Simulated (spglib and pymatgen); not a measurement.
## DyInIr in P-62m

```cif
data_Dy3In3Ir3
_chemical_formula_sum 'Dy3 In3 Ir3'
_space_group_name_H-M_alt 'P-62m'
_space_group_IT_number 189
_space_group_name_Hall 'P -6 -2'
_cell_length_a 7.43810
_cell_length_b 7.43810
_cell_length_c 3.97174
_cell_angle_alpha 90.000
_cell_angle_beta 90.000
_cell_angle_gamma 120.000
loop_
_atom_site_label
_atom_site_type_symbol
_atom_site_symmetry_multiplicity
_atom_site_Wyckoff_symbol
_atom_site_fract_x
_atom_site_fract_y
_atom_site_fract_z
_atom_site_occupancy
Dy1 Dy 3 f 0.00000 0.40637 0.00000 1
In1 In 3 g 0.25556 0.25556 0.50000 1
Ir1 Ir 1 a 0.00000 0.00000 0.00000 1
Ir2 Ir 2 d 0.33333 0.66667 0.50000 1
```

**Question.** Do the factor-group analysis of the Γ-point phonons.

**Answer.** Point group -6m2, 9 atoms in the primitive cell, 27 modes. Γ = 2A1' + 2A2' + 7E' + A1'' + 4A2'' + 2E''. Acoustic: E' + A2''. IR active: 6E' + 3A2''. Raman active: 2A1' + 6E' + 2E''. Silent: 2A2' + A1''. (Labels as in phonopy's character tables, standard setting.)

The structure is the DFT-relaxed one (GGA, GGA+U or r2SCAN) of Materials Project entry mp-22723. Worked out with spglib and pymatgen to 0.01 Å.
